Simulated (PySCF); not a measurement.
Computed Raman spectrum (relative Raman activity) of a molecule C3H9Al. Geometry: PBE0-D3(BJ)/def2-SVP. The values are those of a single conformer. These are PBE0-D3(BJ)/def2-SVP in PySCF values and carry that method's errors. Frequencies are harmonic and unscaled.

ν (cm⁻¹): 54 (vw), 515 (vw), 531 (w), 620 (vw), 790 (w), 1226 (w), 1454 (w), 1482 (w), 1909 (s), 1913 (m), 2971 (m), 3025 (vs), 3103 (s), 3131 (m) (against the strongest line: vs over 80 %, s over 45 %, m over 15 %, w over 4 %, vw less)

Identify the compound among the candidates.
A) C[CH](C)[AlH2]
B) CC[CH2][AlH2]
C) C[CH2][AlH][CH3]
D) [CH3][Al]([CH3])[CH3]

A, C[CH](C)[AlH2]
